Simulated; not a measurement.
The band gap in a series of structures.

Cell A: Nb2O5 (C2/c), 14 atoms in the cell; this is a cell whose start was taken from, or built on, an entry of a structure database, and that this text hasn't matched to a measured one; spin state with PBE: run without spin, k-point mesh 8×6×8 on the run's own vectors.
```
Nb2O5
1.0
    0.00000     4.94392     0.00000
   -1.37215     0.00000     5.47265
    6.44213    -2.47196     0.03892
Nb O
4 10
Direct
  0.10158   0.74533   0.71751
  0.89842   0.25467   0.28249
  0.38407   0.75467   0.28249
  0.61593   0.24533   0.71751
  0.13770   0.62832   0.40991
  0.86230   0.37168   0.59009
  0.72779   0.87168   0.59009
  0.27221   0.12832   0.40991
  0.88647   0.25000   0.00000
  0.11353   0.75000   0.00000
  0.56100   0.48310   0.22384
  0.43900   0.51690   0.77616
  0.33717   0.01690   0.77616
  0.66283   0.98310   0.22384
```

Cell B: Ta2O5 (C2/c), 14 atoms in the cell; this is a cell whose start was taken from, or built on, an entry of a structure database, and that this text hasn't matched to a measured one, k-point mesh 8×6×8 on the run's own vectors.
```
Ta2O5
1.0
    0.00000     4.92356     0.00000
   -1.34223     0.00000     5.42832
    6.46042    -2.46178     0.07899
Ta O
4 10
Cartesian
  3.65674  -1.24685   4.02511
  1.46146   3.70863   1.48221
  0.79034   1.21494   4.19637
  4.32785   1.24685   1.31094
  1.80060  -0.33600   3.43913
  3.31759   2.79779   2.06818
  2.64648   2.12578   4.78234
  2.47172   0.33600   0.72497
 -0.33556   4.38300   1.35708
 -1.00667   0.54056   4.07124
  0.79695   2.21343   2.64246
  4.32125   0.24835   2.86485
  4.99236  -0.24835   0.15069
  0.12584   2.71014   5.35662
```

Plane-wave PAW calculations with the program, its PAW set soft_1, cutoff 500 eV. The structures are at rest with PBE; other levels are single points on them. Neutral cells; Fermi-Dirac smearing of at most 0.05 eV in the solids, energies taken to zero width. The lattices are those relaxed with PBE, so at other levels the solids can be strained. No structure search was made; lower ones may exist. Spin-orbit coupling is left out. The d electrons get no Hubbard U. A dispersion term ran beside these levels; it doesn't touch the electrons. Gaps are highest filled to lowest empty Kohn-Sham level on the run's k-point mesh, states of defects and surfaces included; edges off the mesh make the true gap smaller, and under 0.08 eV counts as none; a gap is called direct where the least direct separation is within 0.02 eV of it.

Q: Give the band gap (eV) at the level r2SCAN, cell by cell.

A: 
```tsv
system	r2SCAN
A	2.95 (indirect)
B	3.56 (indirect)
```

With r2SCAN the value of B exceeds that of A by 0.61 eV.
